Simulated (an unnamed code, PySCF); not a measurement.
A series of H-N bond dissociation energy values:

A. NC1CCCC1 -> [NH]C1CCCC1 + H atom
B. NC=O -> [NH]C=O + H atom
C. NC1CCC1 → [NH]C1CCC1 + H atom
D. CC(C)CN -> CC(C)C[NH] + H atom
E. C1CN1 → C1C[N]1 + H atom

Quantity: bond dissociation energy (enthalpy at 298 K, with B3LYP-D3(BJ) rigid-rotor harmonic-oscillator terms), kJ/mol. Structures are relaxed separately at B3LYP-D3(BJ)/def2-TZVP in the unnamed code, one conformer each, not searched for the lowest. Frequencies are from the unnamed code or PySCF. Correlated levels leave the core frozen unless marked. UHF or UKS for open shells. Spin-orbit coupling is left out. No relativistic terms. Basis-set limits of correlation are two-point, X^-3; Hartree-Fock from the larger set. The bracket is a focal-point correction in the basis named.

```json
[
 {"": "A", "PBE0-D3(BJ)/def2-TZVP (unnamed code + dftd3)": "400.2", "BHLYP-D3(BJ)/def2-TZVPD (unnamed code + dftd3)": "398.2", "CCSD/STO-3G (unnamed code)": "392.5", "RI-MP2/CBS(cc-pVTZ,cc-pVQZ)+[CCSD(T)-MP2]/cc-pVTZ (unnamed code)": "423.1"},
 {"": "B", "PBE0-D3(BJ)/def2-TZVP (unnamed code + dftd3)": "467.3", "BHLYP-D3(BJ)/def2-TZVPD (unnamed code + dftd3)": "463.5", "CCSD/STO-3G (unnamed code)": "416.5", "RI-MP2/CBS(cc-pVTZ,cc-pVQZ)+[CCSD(T)-MP2]/cc-pVTZ (unnamed code)": "484.0"},
 {"": "C", "PBE0-D3(BJ)/def2-TZVP (unnamed code + dftd3)": "394.1", "BHLYP-D3(BJ)/def2-TZVPD (unnamed code + dftd3)": "392.4", "CCSD/STO-3G (unnamed code)": "395.6", "RI-MP2/CBS(cc-pVTZ,cc-pVQZ)+[CCSD(T)-MP2]/cc-pVTZ (unnamed code)": "418.0"},
 {"": "D", "PBE0-D3(BJ)/def2-TZVP (unnamed code + dftd3)": "394.3", "BHLYP-D3(BJ)/def2-TZVPD (unnamed code + dftd3)": "391.7", "CCSD/STO-3G (unnamed code)": "394.3", "RI-MP2/CBS(cc-pVTZ,cc-pVQZ)+[CCSD(T)-MP2]/cc-pVTZ (unnamed code)": "418.1"},
 {"": "E", "PBE0-D3(BJ)/def2-TZVP (unnamed code + dftd3)": "371.0", "BHLYP-D3(BJ)/def2-TZVPD (unnamed code + dftd3)": "369.4", "CCSD/STO-3G (unnamed code)": "356.6", "RI-MP2/CBS(cc-pVTZ,cc-pVQZ)+[CCSD(T)-MP2]/cc-pVTZ (unnamed code)": "396.0"}
]
```
